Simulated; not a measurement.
Excitons in H2CClF (P2_1).

The structure is monoclinic, space group P2_1 (No. 4). Conventional cell: a = 5.021 Å, b = 4.148 Å, c = 6.768 Å, α = 90.00°, β = 108.21°, γ = 90.00°. Nearest to H lie 1 C at 1.09 Å. Nearest to C lie 2 H at 1.09 Å and 1 F at 1.38 Å and 1 Cl at 1.79 Å. Nearest to Cl lie 1 C at 1.79 Å. Nearest to F lie 1 C at 1.38 Å. Farther neighbours and most contacts between anions are not listed.

```yaml
crystal:
  lattice:
    - [5.02060, 0.00000, 0.00000]
    - [0.00000, 4.14770, 0.00000]
    - [-2.11432, 0.00000, 6.42885]
  atoms:
    - { symbol: H, position: [0.28530, 0.39148, 0.15539] }
    - { symbol: H, position: [0.71470, 0.89148, 0.84461] }
    - { symbol: H, position: [0.57077, 0.10786, 0.27085] }
    - { symbol: H, position: [0.42923, 0.60786, 0.72915] }
    - { symbol: C, position: [0.34603, 0.14081, 0.19431] }
    - { symbol: C, position: [0.65397, 0.64081, 0.80569] }
    - { symbol: Cl, position: [0.16636, 0.00248, 0.36828] }
    - { symbol: Cl, position: [0.83364, 0.50248, 0.63172] }
    - { symbol: F, position: [0.26439, 0.95787, 0.01487] }
    - { symbol: F, position: [0.73561, 0.45787, 0.98513] }
```

Geometry: measured cell, ions relaxed with PBE. The runs that relaxed it are not among those shown.

A Bethe-Salpeter run (PBE orbitals; 4×4×2 mesh, bands v10 to c7, scissors 4.026 eV, screening to 150 eV, broadening 0.15 eV) has a direct gap of 10.07 eV among its transition levels and RPA ε∞ of 2.00, 2.02 and 2.34.

Predict the lowest singlet and triplet excitons.

The lowest singlet lies at 6.753 eV, 3.315 eV below the direct gap of 10.068 eV; it is dark (under 2 % of the strongest listed), and the first strong state is at 7.285 eV. The lowest triplet lies 909 meV below the lowest singlet, which need not be its partner. Averaged over the axes and within the window, the tallest peak of ε₂ lies at 12.4 eV without the electron-hole interaction and at 9.2 eV with it (not always the same feature), and its height goes from 3.6 to 2.5; the share of the area under ε₂ that lies below the direct gap goes from 2 % (broadening alone) to 34 %. One cell of this mesh carries a screened Coulomb term of about 1.19 eV (Madelung constant of a cube times e² over ε∞ and the supercell's size, a rough estimate for this lattice), and the binding is 2.8 times that, so the term does not set it; only a second mesh can show it settled.

Limits: static screening, a rigid shift from a G0W0 run not at the basis limit; coarse k mesh.

Measured cost: 30 s on 1 × NVIDIA H100 80GB HBM3 (shared by up to 6 runs) with 2 threads of AMD EPYC 7R13 (Zen 3), shared host (G0W0 and BSE, PBE, H2CClF, 10 atoms, k-mesh 4×4×2, cutoff 420 eV, 217 empty bands, screening cutoff 150 eV, plasmon pole).

[Paths, hosts, dates, memory and timing lines, banners, echoed tables and standing remarks are left out of the program output.]

[Logs are printed without paths, hosts, clocks, repeated set-up lines and the standing remarks that a program may print on its own settings, such as how far it seeks lower states.]

[Runs of the session that timed out or met a known fault of the program may be left out.]

[Cells called generated may have been cut or substituted from an entry of the Crystallography Open Database or the Materials Project.]

[Hosts, paths, dates, database ids (printed as entryN), source tags and the programs' standing remarks are cut or masked in the printed files.]
